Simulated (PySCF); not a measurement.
Computed with PySCF with B3LYP-D3(BJ)/def2-TZVP // B3LYP-D3(BJ)/def2-SVP. All species are isolated molecules in the gas phase. One relaxed conformer stands for a flexible species; it need not be the lowest. B3LYP has the VWN-RPA correlation part, as in Gaussian. Excitations are Tamm–Dancoff values on a coarser integration grid. The basis has no diffuse functions, so Rydberg states are missing or too high.

Reference species (SMILES): `[Br][Sn]([Br])([Br])[Br]` (neutral, multiplicity 1).

The HOMO is -8.64 eV. The S1 oscillator strength comes out as 0.000 and the S1 excitation (TDA) is 3.61 eV. The brightest of the four lowest singlets (TDA) is 4.08 eV.

Changed species: `C[CH2][Sn]([Br])([Br])[Br]` (C–C–Sn–Br torsion 60°) (1 of 4 Br replaced by C2H5; the reference has 0 of 4 Br replaced by C2H5).

Question: Give the shifts of the HOMO, S1 oscillator strength, S1 excitation (TDA) and brightest of the four lowest singlets (TDA).

Answer: the HOMO goes up by 0.53 eV, to -8.11 eV; the S1 oscillator strength stays essentially unchanged; the S1 excitation (TDA) rises by 0.63 eV, to 4.24 eV; the brightest of the four lowest singlets (TDA) increases by 0.45 eV, to 4.53 eV.
